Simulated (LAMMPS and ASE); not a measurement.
Interatomic potentials scored against PBE on 6 thermal frames of a melt or glass made from Si (diamond structure), 64 atoms, from CHGNet MD at 2110 K and 0 GPa (started from the melt; by its diffusion the run was liquid).

Reference: DFT, PBE, plane waves, the unnamed code's default PAW set, run with the unnamed code at one k-point, whose own sampling error enters the misses (most for metals); rms force 0.99 eV/Å, static pressure -0.8 GPa, which carries the basis error of a finite cutoff. Potentials ran in LAMMPS and ASE. The frames were drawn by CHGNet 0.3.0, which favours it. The MPtrj networks were trained on PBE and PBE+U, and their training set holds relaxations of crystals, many of these compositions among them. Potentials trained on another functional, or fitted to measurement, also carry the gap between that and the reference.

- Si.tersoff.modc: classical MD, LAMMPS pair style tersoff/mod/c, file Si.tersoff.modc
- SiC_Erhart-Albe.tersoff: classical MD, LAMMPS pair style tersoff, file SiC_Erhart-Albe.tersoff
- Si.tersoff.mod: classical MD, LAMMPS pair style tersoff/mod, file Si.tersoff.mod
- MEAM Si_1.meam.spline: classical MD, LAMMPS pair style meam/spline, file Si_1.meam.spline
- fitted Lennard-Jones: Lennard-Jones 12-6 pair potential, with sigma and epsilon fitted to these very forces
- SNAP Si_Zuo_JPCA2020.quadratic.snap: classical MD, LAMMPS pair style snap, file Si_Zuo_JPCA2020.quadratic.snap
- Si.sw: classical MD, LAMMPS pair style sw, file Si.sw
- CHGNet r2SCAN: CHGNet transfer-learned on r2SCAN data
- SiC.gw: classical MD, LAMMPS pair style gw, file SiC.gw (outside the ground it was made for)
- SiO.tersoff: classical MD, LAMMPS pair style tersoff, file SiO.tersoff (outside the ground it was made for)
- MEAM AlSiMgCuFe.meam: classical MD, LAMMPS pair style meam, file AlSiMgCuFe.meam
- Si.tersoff: classical MD, LAMMPS pair style tersoff, file Si.tersoff

```tsv
potential	force RMSE (eV/Å)	RMSE over rms force	force correlation	relative energy RMSE (meV/atom)	static pressure miss (GPa)
SNAP Si_Zuo_JPCA2020.quadratic.snap	0.27	0.27	0.96	5.3	-0.4
CHGNet r2SCAN	0.36	0.36	0.94	11	-2.9
fitted Lennard-Jones	0.36	0.37	0.93	14	+4.1
MEAM Si_1.meam.spline	0.44	0.45	0.90	13	-7.6
Si.tersoff	0.90	0.92	0.74	19	+0.6
Si.tersoff.mod	0.97	0.98	0.90	27	-4.1
Si.tersoff.modc	1.5	1.48	0.87	43	-3.8
SiC_Erhart-Albe.tersoff	1.8	1.81	0.79	45	-4.1
Si.sw	2.5	2.50	0.73	69	+22.6
SiO.tersoff	3.5	3.49	0.63	140	-17.8
MEAM AlSiMgCuFe.meam	4.2	4.29	0.93	57	+31.6
SiC.gw	5.8	5.89	-0.33	110	-36.9
```

Caution: the potential SiC.gw is made for SiC, not for the elements.
